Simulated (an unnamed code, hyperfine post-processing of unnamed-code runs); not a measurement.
## Hyperfine shifts in LiMnF3 from spin-polarised DFT

How far does Mn shift the 7Li and 19F resonances of LiMnF3 at 330 K?

Method: DFT, r2SCAN, plane-wave PAW, default files (PAW set soft_2), collinear spin, scalar-relativistic, in the unnamed code.

### 1. Set-up

It takes space group P6_322 (No. 182, hexagonal). The conventional cell has a = 5.202 Å, b = 5.202 Å, c = 4.861 Å, α = 90.00°, β = 90.00°, γ = 120.00°. Nearest to Mn lie 6 F at 2.17 Å. Nearest to F lie 2 Li at 2.02 Å and 2 Mn at 2.17 Å. Li has 6 F at 2.02 Å nearest. Farther neighbours and most contacts between anions are not listed.

The cell is a computed entry of the Materials Project; it need not be the form that is stable at ambient conditions. The atoms were relaxed beforehand at this level of theory at fixed cell, with all moments parallel.

### 2. All moments parallel

With all Mn moments parallel, the spin density at each nucleus is that of the fully magnetised paramagnet.

input.yaml reads:

```yaml
crystal:
  lattice:
    - [5.202465689, 0.0, 0.0]
    - [-2.6012328445, 4.505467449, 0.0]
    - [0.0, 0.0, 4.861054]
  atoms:
    - { symbol: Mn, position: [0.3333333333, 0.6666666667, 0.75], spin: 5.0 }
    - { symbol: Mn, position: [0.6666666667, 0.3333333333, 0.25], spin: 5.0 }
    - { symbol: F, position: [0.0, 0.311097, 0.5] }
    - { symbol: F, position: [0.688903, 0.688903, 0.5] }
    - { symbol: F, position: [0.688903, 0.0, 0.0] }
    - { symbol: F, position: [0.311097, 0.0, 0.5] }
    - { symbol: F, position: [0.311097, 0.311097, 0.0] }
    - { symbol: F, position: [0.0, 0.688903, 0.0] }
    - { symbol: Li, position: [0.0, 0.0, 0.25] }
    - { symbol: Li, position: [0.0, 0.0, 0.75] }
magnetization:
  spin_polarized: true
kpoints:
  mp_grid: { grid: [5, 5, 5] }
scf:
  lower_state_search: "off"
  occupations: { method: fermi_dirac, width: 0.02 }
hamiltonian:
  xc: r2scan
output:
  efg:
    contact_densities: true
    quadrupole_moments_barn: { Mn: 0.33, Li: -0.0401 }
  forces: false
  write_density: true
  write_potential: true
  elf: true
  volumetric_format: npy
```

Launch:

```
> dft run input.yaml --threads 4 --pin off --max-ram 8192MiB --backend cpu --events-out ev --progress --plain --runs-dir out
```

Numbers of over 12 decimals in the logs are rounded to 6 here.

The log of the run:

```text
[a pick of lines, long numbers rounded; other set-up, energy and force rows are left out]
Functional definition: r2SCAN
Crystal: 10 atoms, lattice volume = 113.941 Å³
Basis set: ecut = 500 eV, 2885 PW (Γ), exchange–correlation on 160×160×144 points (64 copies of the dense FFT grid, shifted against one another)
Symmetry: 12 space group operations
Magnetic group: BNS 182.179 (UNI 1409), of the structure as read, at distance tolerance 4.8e-5 Å
k-points: 15 of 125
Functional: x = r2scan, c = r2scan; τ floored in thin density (d = 2e-4 eV/Å³)
SCF iter   1: F=-12584.309054 eV  HF=-13128.800306 eV  |F-HF|=5.44e2  |Δ(HF+E_count)|=         —  Δρ=5.35e-1 (↑1.92e-1 ↓5.35e-1)  dr2=5.85e2  dr2_τ=2.50e0  dr2_m=3.88e1  M=2.981 μB ∫|m|=2.995 μB  β_m=0.30  ethr=3.10e-3  ⟨swp⟩=5.9  Hψ=6243  notcnv=0  defer=9
preconditioner: auto → Kerker (q_TF=auto, 2.561 Å⁻¹)  [metal: Δε(μ)=0.013 eV  Ē_g=15.233 eV  σ=0.020 eV  W_gap=0.15  n_scr=26 (ndim 8)  ℏωp=26.5 eV  f_vac=0.017  D(μ)=14.09/eV (n_scr^D=198)]
SCF iter   2: F=-13080.954712 eV  HF=-13088.516614 eV  |F-HF|=7.56e0  |Δ(HF+E_count)|=    4.03e1  Δρ=7.53e-2 (↑7.09e-2 ↓7.53e-2)  dr2=1.18e1  dr2_τ=1.91e0  dr2_m=2.12e-1  M=10.000 μB ∫|m|=10.002 μB  β_m=0.30  ethr=3.10e-3  ⟨swp⟩=4.6  Hψ=5090  notcnv=0  defer=157  κ⁻¹=1.0e0(r=1)
preconditioner: auto → Resta (q_TF=auto, 2.561 Å⁻¹)  ε∞=4.1  [insulator: Δε(μ)=2.296 eV  Ē_g=13.319 eV  σ=0.020 eV  W_gap=1.00  n_scr=26 (ndim 8)  ℏωp=23.6 eV  f_vac=0.010  D(μ)=0.00/eV (n_scr^D=0)  ε∞_Penn≈4.1]
SCF iter   3: F=-13086.808979 eV  HF=-13088.101824 eV  |F-HF|=1.29e0  |Δ(HF+E_count)|=   4.15e-1  Δρ=4.38e-2 (↑3.64e-2 ↓4.38e-2)  dr2=3.43e0  dr2_τ=1.04e-1  dr2_m=1.80e-1  M=10.000 μB ∫|m|=10.002 μB  β_m=1.20  ethr=3.10e-3  ⟨swp⟩=2.7  Hψ=3520  notcnv=0  defer=188
SCF iter   4: F=-13088.544283 eV  HF=-13088.168418 eV  |F-HF|=3.76e-1  |Δ(HF+E_count)|=   6.66e-2  Δρ=1.98e-2 (↑1.98e-2 ↓1.93e-2)  dr2=9.34e-1  dr2_τ=2.79e-2  dr2_m=4.27e-3  M=10.000 μB ∫|m|=10.012 μB  β_m=1.20  ethr=3.10e-3  ⟨swp⟩=2.5  Hψ=2998  notcnv=0  defer=186  κ⁻¹=1.0e0(r=1)
SCF iter   5: F=-13089.016335 eV  HF=-13088.759867 eV  |F-HF|=2.56e-1  |Δ(HF+E_count)|=   5.91e-1  Δρ=9.30e-3 (↑8.57e-3 ↓9.30e-3)  dr2=2.16e-1  dr2_τ=4.21e-3  dr2_m=1.14e-2  M=10.000 μB ∫|m|=10.017 μB  β_m=1.20  ethr=1.20e-3  ⟨swp⟩=2.5  Hψ=3546  notcnv=0  defer=189  κ⁻¹=9.1e-2(r=2)
SCF iter   6: F=-13089.063208 eV  HF=-13088.941817 eV  |F-HF|=1.21e-1  |Δ(HF+E_count)|=   1.82e-1  Δρ=5.97e-3 (↑5.97e-3 ↓5.53e-3)  dr2=1.09e-1  dr2_τ=1.84e-3  dr2_m=1.35e-3  M=10.000 μB ∫|m|=10.016 μB  β_m=1.20  ethr=2.77e-4  ⟨swp⟩=2.6  Hψ=2577  notcnv=0  defer=189  κ⁻¹=1.7e-2(r=3)
SCF iter   7: F=-13089.094242 eV  HF=-13089.098872 eV  |F-HF|=4.63e-3  |Δ(HF+E_count)|=   1.57e-1  Δρ=2.48e-3 (↑2.48e-3 ↓1.60e-3)  dr2=1.46e-2  dr2_τ=2.77e-4  dr2_m=6.96e-4  M=10.000 μB ∫|m|=10.014 μB  β_m=1.20  ethr=1.40e-4  ⟨swp⟩=3.0  Hψ=3217  notcnv=0  defer=189  κ⁻¹=2.6e-3(r=4)
SCF iter   8: F=-13089.094058 eV  HF=-13089.096712 eV  |F-HF|=2.65e-3  |Δ(HF+E_count)|=   2.16e-3  Δρ=1.56e-3 (↑1.56e-3 ↓1.42e-3)  dr2=7.11e-3  dr2_τ=1.40e-4  dr2_m=1.64e-5  M=10.000 μB ∫|m|=10.014 μB  β_m=1.20  ethr=1.87e-5  ⟨swp⟩=2.0  Hψ=2513  notcnv=0  defer=190  κ⁻¹=4.7e-4(r=5)
SCF iter   9: F=-13089.096444 eV  HF=-13089.095753 eV  |F-HF|=6.91e-4  |Δ(HF+E_count)|=   9.59e-4  Δρ=4.13e-4 (↑4.13e-4 ↓3.06e-4)  dr2=3.79e-4  dr2_τ=1.07e-5  dr2_m=3.40e-5  M=10.000 μB ∫|m|=10.013 μB  β_m=1.20  ethr=9.11e-6  ⟨swp⟩=2.5  Hψ=3077  notcnv=0  defer=190  κ⁻¹=1.1e-4(r=6)
SCF iter  10: F=-13089.096555 eV  HF=-13089.096359 eV  |F-HF|=1.96e-4  |Δ(HF+E_count)|=   6.06e-4  Δρ=3.90e-4 (↑3.90e-4 ↓2.82e-4)  dr2=2.52e-4  dr2_τ=4.15e-6  dr2_m=5.68e-6  M=10.000 μB ∫|m|=10.013 μB  β_m=1.20  ethr=4.86e-7  ⟨swp⟩=2.0  Hψ=2877  notcnv=0  defer=190  κ⁻¹=8.9e-6(r=7)
SCF iter  11: F=-13089.096570 eV  HF=-13089.096339 eV  |F-HF|=2.31e-4  |Δ(HF+E_count)|=   2.02e-5  Δρ=2.64e-4 (↑2.64e-4 ↓2.29e-4)  dr2=1.35e-4  dr2_τ=3.11e-6  dr2_m=7.23e-7  M=10.000 μB ∫|m|=10.013 μB  β_m=1.20  ethr=3.23e-7  ⟨swp⟩=2.0  Hψ=2309  notcnv=0  defer=190  κ⁻¹=4.5e-6(r=8)
SCF iter  12: F=-13089.096573 eV  HF=-13089.096602 eV  |F-HF|=2.97e-5  |Δ(HF+E_count)|=   2.64e-4  Δρ=1.15e-4 (↑1.15e-4 ↓8.36e-5)  dr2=1.45e-5  dr2_τ=4.43e-7  dr2_m=1.58e-6  M=10.000 μB ∫|m|=10.013 μB  β_m=1.20  ethr=1.73e-7  ⟨swp⟩=2.0  Hψ=2874  notcnv=0  defer=190  κ⁻¹=1.7e-6(r=8)
SCF iter  13: F=-13089.096595 eV  HF=-13089.096587 eV  |F-HF|=8.37e-6  |Δ(HF+E_count)|=   1.57e-5  Δρ=3.85e-5 (↑3.85e-5 ↓3.08e-5)  dr2=1.94e-6  dr2_τ=5.55e-8  dr2_m=6.18e-8  M=10.000 μB ∫|m|=10.013 μB  β_m=1.20  ethr=1.86e-8  ⟨swp⟩=2.0  Hψ=2887  notcnv=0  defer=190  κ⁻¹=3.5e-6(r=8)
SCF iter  14: F=-13089.096595 eV  HF=-13089.096593 eV  |F-HF|=2.94e-6  |Δ(HF+E_count)|=   5.91e-6  Δρ=2.35e-5 (↑2.35e-5 ↓1.85e-5)  dr2=7.78e-7  dr2_τ=2.02e-8  dr2_m=2.33e-8  M=10.000 μB ∫|m|=10.013 μB  β_m=1.20  ethr=2.49e-9  ⟨swp⟩=2.0  Hψ=2165  notcnv=0  defer=190  κ⁻¹=2.9e-6(r=8)
SCF iter  15: F=-13089.096596 eV  HF=-13089.096596 eV  |F-HF|=4.12e-9  |Δ(HF+E_count)|=   3.16e-6  Δρ=5.88e-6 (↑5.88e-6 ↓3.76e-6)  dr2=6.55e-8  dr2_τ=1.49e-9  dr2_m=3.05e-9  M=10.000 μB ∫|m|=10.013 μB  β_m=1.20  ethr=1.28e-10  ⟨swp⟩=8.7  Hψ=7103  notcnv=0  κ⁻¹=2.3e-6(r=8)
SCF iter  16: F=-13089.096596 eV  HF=-13089.096596 eV  |F-HF|=5.77e-8  |Δ(HF+E_count)|=   4.89e-8  Δρ=3.17e-6 (↑3.07e-6 ↓3.17e-6)  dr2=1.89e-8  dr2_τ=5.79e-10  dr2_m=2.69e-10  M=10.000 μB ∫|m|=10.013 μB  ethr=8.40e-11  ⟨swp⟩=3.0  Hψ=4066  notcnv=0
SCF 1 converged in 16 iterations: F = -13089.096596 eV  dr2 = 1.89e-8
SCF converged after 16 iterations
Magnetization: 10.0000 μB (44.0000 up, 34.0000 down)
Absolute magnetization: 10.0131 μB (∫|ρ↑−ρ↓|, with the PAW one-centre terms)
Per-site moments (μB) at R_I (Å): [(4.314236, 0.894103), (4.314236, 0.894103), (0.055203, 0.834873), (0.055203, 0.834873), (0.055203, 0.834873), (0.055203, 0.834873), (0.055203, 0.834873), (0.055203, 0.834873), (0.0012394, 0.834873), (0.0012394, 0.834873)]
Free energy (F): -13089.096596 eV
Fermi energy:    6.687754 eV
--- PAW observables at the nuclei: V_zz in 10²¹ V/m², potentials from the cell's mean, atoms counted from 1 ---
  atom   1  Mn V_zz =    +0.177687   η = 0.0000   by run symmetry: allowed   C_q = +1.4178 MHz
            electrostatic potential = -3025.038825 V   contact ρ = 87680.986632 e/Å³   contact ρ_s (e/Å³): all electrons -4.528254, valence +6.101693
  atom   2  Mn V_zz =    +0.177687   η = 0.0000   by run symmetry: allowed   C_q = +1.4178 MHz
            electrostatic potential = -3025.038825 V   contact ρ = 87680.986632 e/Å³   contact ρ_s (e/Å³): all electrons -4.528254, valence +6.101693
  atom   3  F  V_zz =    +4.905058   η = 0.9815   by run symmetry: allowed
            electrostatic potential = -736.444777 V   contact ρ = 3119.645204 e/Å³   contact ρ_s (e/Å³): all electrons +0.887041, valence +1.050250
  atom   4  F  V_zz =    +4.905058   η = 0.9815   by run symmetry: allowed
            electrostatic potential = -736.444777 V   contact ρ = 3119.645204 e/Å³   contact ρ_s (e/Å³): all electrons +0.887041, valence +1.050250
  atom   5  F  V_zz =    +4.905058   η = 0.9815   by run symmetry: allowed
            electrostatic potential = -736.444777 V   contact ρ = 3119.645205 e/Å³   contact ρ_s (e/Å³): all electrons +0.887041, valence +1.050250
  atom   6  F  V_zz =    +4.905058   η = 0.9815   by run symmetry: allowed
            electrostatic potential = -736.444777 V   contact ρ = 3119.645205 e/Å³   contact ρ_s (e/Å³): all electrons +0.887041, valence +1.050250
  atom   7  F  V_zz =    +4.905058   η = 0.9815   by run symmetry: allowed
            electrostatic potential = -736.444777 V   contact ρ = 3119.645204 e/Å³   contact ρ_s (e/Å³): all electrons +0.887041, valence +1.050250
  atom   8  F  V_zz =    +4.905058   η = 0.9815   by run symmetry: allowed
            electrostatic potential = -736.444777 V   contact ρ = 3119.645204 e/Å³   contact ρ_s (e/Å³): all electrons +0.887041, valence +1.050250
  atom   9  Li V_zz =    +0.053234   η = 0.0000   by run symmetry: allowed   C_q = -0.0516 MHz
            electrostatic potential = -168.408598 V   contact ρ = 94.002012 e/Å³   contact ρ_s (e/Å³): all electrons +0.007364, valence +0.006732
  atom  10  Li V_zz =    +0.053234   η = 0.0000   by run symmetry: allowed   C_q = -0.0516 MHz
            electrostatic potential = -168.408598 V   contact ρ = 94.002012 e/Å³   contact ρ_s (e/Å³): all electrons +0.007364, valence +0.006732
--- Band table (eV; the first three rows and the last of 30) ---
  k-point 0 ↑: bands = ["-78.8115", "-78.8113", "-46.3203", "-46.3203", "-46.3180", "-46.3180", "-46.3082", "-46.3046", "-40.4799", "-40.4114", "-19.6031", "-19.1946", "-19.1687", "-19.1687", "-19.0557", "-19.0557", "-1.5307", "-0.9635", "-0.9635", "-0.8853", "-0.8853", "-0.6866", "-0.3197", "-0.1869", "-0.0393", "-0.0393", "0.3883", "0.5527", "0.5527", "0.9065", "0.9065", "1.2427", "1.2427", "1.3946", "3.3539", "3.4850", "3.4850", "3.4879", "3.4879", "3.8231", "4.4480", "4.4480", "4.9284", "4.9284", "8.2173", "13.1958", "14.1686", "15.3613", "15.3613", "15.6521", "15.6521", "16.3507", "18.2781", "18.5546"]
  k-point 1 ↑: bands = ["-78.8115", "-78.8113", "-46.3205", "-46.3197", "-46.3187", "-46.3178", "-46.3079", "-46.3050", "-40.4734", "-40.4180", "-19.5656", "-19.2352", "-19.1688", "-19.1468", "-19.0776", "-19.0551", "-1.3535", "-1.0284", "-0.9477", "-0.8630", "-0.8199", "-0.6441", "-0.3948", "-0.2559", "-0.1869", "0.1779", "0.1877", "0.2354", "0.7114", "1.0241", "1.0272", "1.1045", "1.2140", "1.2744", "3.3941", "3.4272", "3.5322", "3.5567", "3.6100", "3.7902", "4.2595", "4.7418", "4.7724", "5.0451", "8.6324", "12.3170", "14.5757", "15.3599", "15.5586", "15.5899", "15.9088", "16.8591", "16.9076", "18.2827"]
  k-point 2 ↑: bands = ["-78.8114", "-78.8113", "-46.3202", "-46.3195", "-46.3188", "-46.3181", "-46.3070", "-46.3059", "-40.4563", "-40.4351", "-19.4659", "-19.3398", "-19.1474", "-19.1126", "-19.1114", "-19.0763", "-1.0383", "-1.0100", "-0.8817", "-0.8466", "-0.7540", "-0.5535", "-0.4872", "-0.3405", "-0.1963", "-0.1830", "0.0943", "0.2891", "0.5025", "0.5522", "1.1606", "1.2401", "1.2762", "1.3285", "3.4133", "3.5190", "3.5664", "3.6513", "3.6777", "3.6981", "4.3164", "4.5531", "5.0067", "5.1039", "9.6649", "10.9718", "15.0402", "15.4935", "15.6021", "15.7318", "15.9665", "16.2287", "17.5721", "17.7197"]
  k-point 14 ↓: bands = ["-72.1957", "-72.1957", "-40.4545", "-40.4333", "-39.7431", "-39.7430", "-39.7423", "-39.7408", "-39.7282", "-39.7277", "-19.1774", "-19.1270", "-19.0967", "-19.0629", "-19.0157", "-18.9981", "-1.1052", "-0.9606", "-0.6830", "-0.5788", "-0.2319", "-0.1320", "0.1748", "0.2800", "0.4140", "0.5190", "0.6210", "0.7700", "0.8935", "1.0055", "1.0646", "1.1548", "1.2897", "1.3708", "9.1862", "9.2414", "9.3063", "9.3418", "9.4087", "9.4665", "10.1525", "10.2296", "10.3105", "10.4429", "12.6879", "13.3002", "13.9061", "14.3324", "14.8703", "15.9498", "17.6550", "18.0291", "18.8996", "19.3632"]
```

Elapsed: 19 s, on 4 threads of Arm Neoverse V2, shared host; peak memory 0.76 GiB; 73 s of CPU time.

The cell holds 10.00 μB on 2 Mn, so S = 2.50. The contact field is B = (2μ₀/3) μB ρ_s, 7.769 T for 1 e/Å³, and A_iso = γB/(2πS) sums over all ions. The valence part leaves out the polarisation of the shells that the files keep in the core (H has none; for Li and Na most or all inner electrons count as valence):

| site | atom | atoms in cell | links to Mn | field (T) | valence part (T) | A_iso (MHz) |
| --- | --- | --- | --- | --- | --- | --- |
| Li | 9 | 2 | 9 Mn through links of 91° (6) and 134° (6) | 0.0572 | 0.0523 | 0.379 |
| F | 3 | 6 | bonded to 2 Mn at 2.17 Å | 6.89 | 8.16 | 110 |

Spin density in the ac plane at fractional y = 0.000, with atoms of F and Li within 0.2 Å of it.

Ten even steps from '0' (0.00 e/Å³) to '9' (0.15 e/Å³), each cell a mean:
```
00000000164000
00000000000000
00000000000000
00000000000000
00000000000000
00016400000000
00028600000000
00012100000000
00000000000000
00000000000000
00000000000000
00000000022000
00000000295000
```
Columns run along a (5.2 Å), rows up along c (4.9 Å). Atoms in or near the plane, at fractional coordinates: F at (0.69, 0.00), F at (0.31, 0.50), Li at (0.00, 0.25), Li at (0.00, 0.75).

### 3. Reversing single moments

Above the ordering point the moments are not free: their couplings set the Weiss constant, which scales every shift. Reversing one ion measures these couplings, and shows at once how much of each shift that ion sends.

input.yaml: that of step 2 with these lines changed.

```diff
@@ -6,4 +6,4 @@
   atoms:
-    - { symbol: Mn, position: [0.3333333333, 0.6666666667, 0.75], spin: 5.0 }
-    - { symbol: Mn, position: [0.6666666667, 0.3333333333, 0.25], spin: 5.0 }
+    - { symbol: Mn, position: [0.3333333333, 0.6666666667, 0.75], spin: -4.3 }
+    - { symbol: Mn, position: [0.6666666667, 0.3333333333, 0.25], spin: 4.3 }
     - { symbol: F, position: [0.0, 0.311097, 0.5] }
@@ -30,5 +30 @@
   forces: false
-  write_density: true
-  write_potential: true
-  elf: true
-  volumetric_format: npy
```

The log of the run:

```text
[a pick of lines, long numbers rounded; other set-up, energy and force rows are left out]
[...]
atom   1  Mn V_zz =    +0.169302   η = 0.0000   by run symmetry: allowed   C_q = +1.3509 MHz
[...]
atom   2  Mn V_zz =    +0.169302   η = 0.0000   by run symmetry: allowed   C_q = +1.3509 MHz
[...]
atom   3  F  V_zz =    +4.981348   η = 0.9711   by run symmetry: allowed
[...]
atom   4  F  V_zz =    +4.981348   η = 0.9711   by run symmetry: allowed
[...]
atom   5  F  V_zz =    +4.981348   η = 0.9711   by run symmetry: allowed
[...]
atom   6  F  V_zz =    +4.981348   η = 0.9711   by run symmetry: allowed
[...]
atom   7  F  V_zz =    +4.981348   η = 0.9711   by run symmetry: allowed
[...]
atom   8  F  V_zz =    +4.981348   η = 0.9711   by run symmetry: allowed
[...]
atom   9  Li V_zz =    +0.053659   η = 0.0000   by run symmetry: allowed   C_q = -0.0520 MHz
[...]
atom  10  Li V_zz =    +0.053659   η = 0.0000   by run symmetry: allowed   C_q = -0.0520 MHz
[...]
```

Wall time 20 s (4 threads); peak memory 0.76 GiB.

The parallel state has -13089.0966 eV at zero smearing. Each flip reverses one ion with all its periodic images. It gives an energy and, by half the change of the contact field, the share of that set of ions in each shift at 330 K (ppm; atoms of one site can get unlike shares):

```
atom reversed  energy (eV)  change (meV)          Li      F
          Mn1  -13089.1313         -34.7  -119 / 391  16400
```

In mean-field theory Θ = ΔE (S + 1) / (6 S k_B): Θ = -94 K. Couplings between an ion and its own images are missing, but in this cell they lie beyond the nearest magnetic neighbours. Θ = 0 is used for the shifts.

### 4. Other levels of theory

Spin transfer to the ligands hangs on how far the functional delocalises the open shell, so other levels show how much the fields depend on it.

Contact fields (T) with all moments parallel; times on 4 threads of Arm Neoverse V2, shared host. Each level takes the cutoff that its files ask for.

| level | moment (μB) | time | Li | F |
| --- | --- | --- | --- | --- |
| r2SCAN | 10.00 | 19 s | 0.0572 | 6.89 |
| PBEsol +U Mn 5 eV | 10.00 | 6.8 s | 0.0679 | 5.02 |
| PBEsol +U Mn 3 eV | 10.00 | 6 s | 0.0770 | 5.50 |

### 5. Scaling to the paramagnet

The shift is δ = B · g μB (S + 1) / (3 k_B (T − Θ)) with g = 2; at 330 K and Θ = 0 K one tesla gives 4749 ppm. The anisotropy is a sum over point dipoles on the Mn ions, scaled alike; on atoms bound to Mn, spin in their own p shell adds an anisotropy that this leaves out.

| site | nucleus | δ_iso (ppm) | with the calculated Θ | reduced anisotropy (ppm) | asymmetry |
| --- | --- | --- | --- | --- | --- |
| Li | 7Li | 272 | 212 | -1760 | 0.00 |
| F | 19F | 32700 | 25500 | 5200 | 0.27 |

The reduced anisotropy is δ_zz − δ_iso, with zz the principal value farthest from δ_iso. The Weiss constant adds its own doubt: exchange couplings from semilocal functionals can miss even their sign, and a Θ lower by 100 K would lower every shift by 23 %.

7Li MAS at 9.4 T (155.6 MHz), 40 kHz, 330 K; contact and dipolar shift alone, no orbital or quadrupolar part; lines under 1.5 % of the strongest are left out. NMR lines, with heights relative to the strongest:

| position (ppm) | label | intensity |
| --- | --- | --- |
| -1785.4 | Li -8 | 2.1 |
| -1528.3 | Li -7 | 6.2 |
| -1271.2 | Li -6 | 15 |
| -1014.0 | Li -5 | 26 |
| -756.9 | Li -4 | 38 |
| -499.7 | Li -3 | 19 |
| -242.6 | Li -2 | 39 |
| 14.6 | Li -1 | 31 |
| 271.7 | Li centre | 24 |
| 528.9 | Li +1 | 57 |
| 786.0 | Li +2 | 100 |
| 1043.2 | Li +3 | 79 |
| 1300.3 | Li +4 | 21 |
| 1557.4 | Li +5 | 4.3 |

### 6. Outcome

```yaml
spin_of_mn: 2.50
weiss_constant_mean_field_rough_not_used: -94 K
7li_contact_shift_at_330_k_theta_0_k: 272 ppm
19f_contact_shift_at_330_k_theta_0_k: 32700 ppm
```

In words: At 330 K the Mn moments shift 7Li on Li by 272 ppm and 19F on F by 32700 ppm, scaled with a pure Curie law. No measured Weiss constant is at hand, and the one from single flips is too rough to scale with, so the shifts are given for a pure Curie law; each 30 K of Θ would move them by about 9 %. The calculated Θ of -94 K would multiply them by 0.78. Over the levels shown that keep the moment, the field at Li runs from 0.0572 T (r2SCAN) to 0.0770 T (PBEsol +U Mn 3 eV). 2 further runs of this session (trial settings, or flips that did not finish) are not shown. All this holds only well above the ordering temperature and the strongest exchange, neither of which is computed. The orbital (chemical) shift and the pseudocontact shift from g anisotropy are not included. For anions bound to the magnetic ion the point-dipole anisotropy lacks the spin in their own p orbitals, and their lines are broad and relax fast. The dipole sum is for a spherical crystallite; bulk susceptibility, which broadens real lines, and quadrupolar couplings are left out.

[Logs are printed without paths, hosts, clocks, repeated set-up lines and the standing remarks that a program may print on its own settings, such as how far it seeks lower states.]

[Hosts, paths, dates, database ids (printed as entryN), source tags and the programs' standing remarks are cut or masked in the printed files.]
